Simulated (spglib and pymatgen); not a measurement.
The cell below is in an arbitrary setting: basis, origin, orientation and order of atoms are not standard.

```
CELL_PARAMETERS angstrom
     -2.14062     8.01287    -4.48340
      4.28125     0.00000     0.00000
      0.00000    -5.34191     0.00000
ATOMIC_POSITIONS crystal
  Ca 0.00798 0.33122 0.14032
  Ca 0.78602 0.72024 0.30738
  Cu 0.39700 0.02573 0.97032
  Cu 0.39700 0.02573 0.47738
  Ga 0.39700 0.52573 0.22385
```

**Question.** Determine the space group and list the independent atoms.

**Answer.** Orthorhombic, point group mmm, Pearson symbol oI10; the primitive cell holds 5 atoms. Sites, in one of the equivalent choices of origin:

Space group Immm (No. 71); a = 4.281 Å, b = 5.342 Å, c = 8.967 Å, α = β = γ = 90.00°

```json
[
 {"atom": "Ca", "site": "4j", "symmetry": "mm2", "x": "0.0000", "y": "0.5000", "z": "0.1945"},
 {"atom": "Ga", "site": "2a", "symmetry": "mmm", "x": "0.0000", "y": "0.0000", "z": "0.0000"},
 {"atom": "Cu", "site": "4h", "symmetry": "m2m", "x": "0.0000", "y": "0.2465", "z": "0.5000"}
]
```

The structure is the DFT-relaxed one (GGA, GGA+U or r2SCAN) of Materials Project entry mp-30472. By spglib and pymatgen, symprec 0.01 Å.
